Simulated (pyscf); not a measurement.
Optimised with ωB97X-D3(BJ)/def2-SVP in PySCF.

Estimate by transition-state theory the rate constant of H₃Ge–Br + HS–GeH₃ -> H₃Ge–S–GeH₃ + HBr (singlet surface; Br–Ge, H–S broken, Ge–S, Br–H formed) at 600 K, with ωB97M-D3(BJ)/def2-TZVP energies (ideal gas, 1 atm, RRHO with modes under 100 cm⁻¹ raised to 100, one conformer, R ln 2 for chiral ones without a mode under 150 cm⁻¹; no tunnelling).

The electronic barrier is 28.3 kcal/mol and the thermal terms add +23.7, so ΔG‡ = 52.0 kcal/mol. With k_BT/h = 1.25e+13 s⁻¹ and RT = 1.192 kcal/mol, and a volume of 8.18e-20 cm³ per molecule at 1 atm, k = 1.2e-25 cm³ molecule⁻¹ s⁻¹. Wigner's tunnelling factor for 168i cm⁻¹ would be 1.01. A shift of 1 kcal/mol in the barrier changes k by a factor 2.3. On the reactant side the descent ends in a complex (not fully relaxed), 5.3 kcal/mol under the separated species and 29.9 kcal/mol under the saddle at ωB97X-D3(BJ)/def2-TZVP. On the product side the descent ends in a complex, 5.4 kcal/mol under the separated species and 23.1 kcal/mol under the saddle at ωB97X-D3(BJ)/def2-TZVP. At ωB97X-D3(BJ)/def2-TZVP the barrier from the zero used here is 24.6 kcal/mol. One saddle was located; it need not be the lowest between these sides. Elements up to Kr have no core potential and no relativistic terms here.
